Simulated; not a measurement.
CH₇FN₂Si₂, SMILES N[Si@H]1NC[Si@H]1F.

Geometry optimised at B3LYP-D3(BJ)/def2-SVP. The structure was generated by enumeration; whether it is a known compound was not checked. Other conformers were not sampled.

Two levels are set side by side: PBE/def2-SVPD and CAM-B3LYP/def2-SVPD. Energy differences of separate SCF runs at the same geometry; the states with an electron removed or added have multiplicity 2 and 2. Differences are taken from unrounded values.

```json
[
 {"quantity": "vertical ionisation energy (eV)", "PBE": "8.29"},
 {"quantity": "vertical singlet–triplet gap (eV)", "PBE": "4.20"}
]
```

Task: These are the PBE values. What does CAM-B3LYP give? (An estimate is asked for; the answer gives what the named calculation found.)

Result: 
```json
[
 {"quantity": "vertical ionisation energy (eV)", "CAM-B3LYP": "8.85", "PBE minus CAM-B3LYP": "-0.57"},
 {"quantity": "vertical singlet–triplet gap (eV)", "CAM-B3LYP": "4.93", "PBE minus CAM-B3LYP": "-0.73"}
]
```
